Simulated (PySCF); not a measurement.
Gas-phase reaction: SnH2Cl2 + H2 ⇌ SnH3Cl + HCl

Computed with PySCF and rigid-rotor harmonic-oscillator thermochemistry at 1 bar. † marks an energy on the PBE0/def2-TZVP geometry and frequencies. CCSD(T) freezes the core. All species are closed-shell singlets. Sn: scalar-relativistic def2 core potential, no spin-orbit coupling. SnH2Cl2, SnH3Cl: computed as isolated molecules; such fragments, hydroxides, amides, oligomers or adducts are transient or little studied in the gas. CCSD(T) isn't extrapolated to the basis-set limit.

M06-2X/def2-TZVP† gives ΔH°(298 K) = 92 kJ.

### Question
What do BLYP/def2-TZVP†, CCSD(T)/def2-SVP†, HF/def2-TZVP† give?

### Answer
BLYP/def2-TZVP†: 73 kJ; CCSD(T)/def2-SVP†: 62 kJ; HF/def2-TZVP†: 67 kJ. For scale, ΔH°(298 K) is 92 kJ at this level, 74 kJ at ωB97M-V/def2-TZVP†, and runs from 56 to 92 kJ over the 18 levels computed.
